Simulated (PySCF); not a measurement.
AlH2, SMILES [AlH2], multiplicity 2.

Coordinates come from a PBE-D3(BJ)/def2-TZVPD optimisation. The spin state was assumed, not searched. The isomer is the one that the SMILES or the coordinates give; other isomers of the formula were not compared.

Computed with PBE-D3(BJ)/def2-TZVPD (PySCF).

Frequencies are harmonic and unscaled.

Computed vibrational spectrum:
```
mode  ν (cm⁻¹)  IR (km/mol)  moving atoms (share of kinetic energy)
----  --------  -----------  --------------------------------------
1          739        173.6                                  H 95 %
2         1755         84.1                                  H 98 %
3         1803        299.8                                  H 95 %
```
